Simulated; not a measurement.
A set of cells, compared by their volume per atom.

Cell A: W (bcc, Im-3m), 1 atom in the cell; spin state with PBE: run without spin, k-point mesh 26×26×26 on the run's own vectors.
```
W
1.0
   -1.59185     1.59185     1.59185
    1.59185    -1.59185     1.59185
    1.59185     1.59185    -1.59185
W
1
Cartesian
  0.00000   0.00000   0.00000
```

Cell B: W (Pm-3n), 8 atoms in the cell; this is a cell whose start was taken from, or built on, an entry of a structure database, and that this text hasn't matched to a measured one; spin state with PBE: run without spin, k-point mesh 10×10×10 on the run's own vectors.
```yaml
crystal:
  lattice:
    - [5.07931, 0.00000, 0.00000]
    - [0.00000, 5.07931, 0.00000]
    - [0.00000, 0.00000, 5.07931]
  atoms:
    - { symbol: W, position: [0.25000, 0.00000, 0.50000] }
    - { symbol: W, position: [0.75000, 0.00000, 0.50000] }
    - { symbol: W, position: [0.50000, 0.75000, 0.00000] }
    - { symbol: W, position: [0.50000, 0.25000, 0.00000] }
    - { symbol: W, position: [0.00000, 0.50000, 0.75000] }
    - { symbol: W, position: [0.00000, 0.50000, 0.25000] }
    - { symbol: W, position: [0.00000, 0.00000, 0.00000] }
    - { symbol: W, position: [0.50000, 0.50000, 0.50000] }
```

Computed with an electronic-structure code (plane waves, PAW), the program's default PAW set. Each column's cells are at rest at that level. The structures are the rest points that the relaxations reached, not proven lowest. The meshes named are those of the closing points.

Values (Å³):

```
cell    PBE  r2SCAN (own geometry)
----  -----  ---------------------
A     16.13                  15.91
B     16.38                  16.13
```

With PBE the value of B exceeds that of A by 0.25 Å³. With r2SCAN (own geometry) the value of B exceeds that of A by 0.22 Å³.

The program is a code for electronic structure.
